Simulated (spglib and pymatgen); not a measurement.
```
In(Mo3S4)2
1.0
    4.65689     2.68866     3.80325
   -4.65689     2.68866     3.80325
    0.00000    -5.37731     3.80325
In Mo S
1 6 8
Direct
  0.00000   0.00000   0.00000
  0.58539   0.44029   0.77594
  0.41461   0.55971   0.22406
  0.77594   0.58539   0.44029
  0.22406   0.41461   0.55971
  0.44029   0.77594   0.58539
  0.55971   0.22406   0.41461
  0.75999   0.75999   0.75999
  0.24001   0.24001   0.24001
  0.61963   0.87227   0.26379
  0.38037   0.12773   0.73621
  0.26379   0.61963   0.87227
  0.73621   0.38037   0.12773
  0.87227   0.26379   0.61963
  0.12773   0.73621   0.38037
```

Problem. What is the symmetry of this crystal? Give space group, standard cell and sites.

Solution. Trigonal, point group -3, Pearson symbol hR15; the primitive cell holds 15 atoms. Sites, in one of the equivalent choices of origin:

Space group R-3, hexagonal axes (No. 148); a = 9.314 Å, b = 9.314 Å, c = 11.410 Å, α = 90.00°, β = 90.00°, γ = 120.00°

```csv
atom,site,symmetry,x,y,z
In,3a,-3.,0.0000,0.0000,0.0000
Mo,18f,1,0.0152,0.1754,0.3995
S,6c,3.,0.0000,0.0000,0.2400
S,18f,1,0.0119,0.3796,0.2519
```

Coordinates from mp-1104377 of the Materials Project (computed, not measured). By spglib and pymatgen, symprec 0.01 Å.
